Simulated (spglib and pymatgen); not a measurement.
Space group R-3m, hexagonal axes (No. 166); a = b = 8.848 Å, c = 12.927 Å, α = β = 90.00°, γ = 120.00°

```tsv
atom	site	symmetry	x	y	z
Ho	6c	3m	0.0000	0.0000	0.3356
Zn	18h	.m	0.0083	0.5042	0.1530
Zn	6c	3m	0.0000	0.0000	0.0997
Zn	9d	.2/m	0.5000	0.5000	0.5000
Zn	18f	.2	0.0000	0.2968	0.0000
```

Task: Decompose the zone-centre vibrations into irreducible representations and say which are IR or Raman active.

Result: Point group -3m, 19 atoms in the primitive cell, 57 modes. Γ = 5A1g + 3A2g + 8Eg + 3A1u + 8A2u + 11Eu. Acoustic: A2u + Eu. IR active: 7A2u + 10Eu. Raman active: 5A1g + 8Eg. Silent: 3A2g + 3A1u. (Labels as in phonopy's character tables, standard setting.)

The structure is the DFT-relaxed one (GGA, GGA+U or r2SCAN) of Materials Project entry mp-30713. (spglib and pymatgen; tolerance 0.01 Å.)
